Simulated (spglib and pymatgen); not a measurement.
Simulated powder pattern, Co Kα, λ = 1.79026 Å (kinematic, ideal powder, no thermal factors, no anomalous dispersion; the 14 strongest lines at most, above 1 %, up to 2θ = 90°):

```csv
2θ (°),I/Imax (%)
14.45,24
15.84,32
17.27,100
21.13,49
22.11,40
22.37,28
28.48,19
29.13,19
31.99,20
32.72,23
33.77,25
35.40,19
55.46,42
56.69,20
```

Q: To which candidate does the pattern belong?
A. LiGaCl4, P2₁/c (No. 14), a = 7.0019 Å, b = 6.5523 Å, c = 12.8580 Å, α = γ = 90.00°, β = 92.86°
B. Cd3AsCl3, Pnma (No. 62), a = 13.2942 Å, b = 8.1317 Å, c = 7.1188 Å, α = β = γ = 90.00°
C. Cd(GaCl4)2, Pc (No. 7), a = 7.1247 Å, b = 6.7108 Å, c = 13.0044 Å, α = γ = 90.00°, β = 92.40°

A: C, Cd(GaCl4)2, Pc (No. 7), a = 7.1247 Å, b = 6.7108 Å, c = 13.0044 Å, α = γ = 90.00°, β = 92.40°

Other candidates: LiGaCl4, DFT-relaxed, Materials Project mp-28341; Cd3AsCl3, DFT-relaxed, Materials Project mp-27899.

Structure: Materials Project mp-1213982, relaxed with DFT. By spglib and pymatgen, symprec 0.01 Å.
